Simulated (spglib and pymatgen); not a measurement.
```cif
data_Ce2Pd3Rh3
_chemical_formula_sum 'Ce2 Pd3 Rh3'
_space_group_name_H-M_alt 'Pmmm'
_space_group_IT_number 47
_space_group_name_Hall '-P 2 2'
_cell_length_a 4.11740
_cell_length_b 4.21098
_cell_length_c 8.10017
_cell_angle_alpha 90.000
_cell_angle_beta 90.000
_cell_angle_gamma 90.000
loop_
_space_group_symop_operation_xyz
  'x, y, z'
  '-x, -y, -z'
  '-x, -y, z'
  'x, y, -z'
  'x, -y, -z'
  '-x, y, z'
  '-x, y, -z'
  'x, -y, z'
loop_
_atom_site_label
_atom_site_type_symbol
_atom_site_symmetry_multiplicity
_atom_site_Wyckoff_symbol
_atom_site_fract_x
_atom_site_fract_y
_atom_site_fract_z
_atom_site_occupancy
Ce1 Ce 2 q 0.00000 0.00000 0.24471 1
Pd1 Pd 2 t 0.50000 0.50000 0.25026 1
Pd2 Pd 1 g 0.00000 0.50000 0.50000 1
Rh1 Rh 1 e 0.00000 0.50000 0.00000 1
Rh2 Rh 1 d 0.50000 0.00000 0.50000 1
Rh3 Rh 1 b 0.50000 0.00000 0.00000 1
```

Problem. Decompose the zone-centre vibrations into irreducible representations and say which are IR or Raman active.

Solution. Point group mmm, 8 atoms in the primitive cell, 24 modes. Γ = 2Ag + 2B2g + 2B3g + 6B1u + 6B2u + 6B3u. Acoustic: B1u + B2u + B3u. IR active: 5B1u + 5B2u + 5B3u. Raman active: 2Ag + 2B2g + 2B3g. Silent: none. (Labels as in phonopy's character tables, standard setting.)

Coordinates from mp-1226828 of the Materials Project (computed, not measured). (spglib and pymatgen; tolerance 0.01 Å.)
